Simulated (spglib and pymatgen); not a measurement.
Space group P6₃/mmc (No. 194); a = b = 5.6887 Å, c = 4.6999 Å, α = β = 90.00°, γ = 120.00°

```json
[
 {"atom": "Zn", "site": "2d", "symmetry": "-6m2", "x": "0.6667", "y": "0.3333", "z": "0.2500"},
 {"atom": "Ag", "site": "6h", "symmetry": "mm2", "x": "0.1684", "y": "0.3368", "z": "0.2500"}
]
```

In the conventional cell, repeated periodically, the Zn atom at (0.6667, 0.3333, 0.2500) of the first cell is removed; no atom relaxes.

Problem. Give the symmetry of the changed crystal and its independent sites.

Solution. Hexagonal, point group -6m2 (order 12, from 24), Pearson symbol hP7. Sites in one of the equivalent settings:

Space group P-6m2 (No. 187); a = b = 5.689 Å, c = 4.700 Å, α = β = 90.00°, γ = 120.00°

| atom | site | symmetry | x | y | z |
|---|---|---|---|---|---|
| Zn | 1d | -6m2 | 0.3333 | 0.6667 | 0.5000 |
| Ag | 3j | mm2 | 0.1684 | 0.3368 | 0.0000 |
| Ag | 3k | mm2 | 0.3368 | 0.1684 | 0.5000 |

The structure is the DFT-relaxed one (GGA, GGA+U or r2SCAN) of Materials Project entry mp-1187952. By spglib and pymatgen, symprec 0.01 Å.
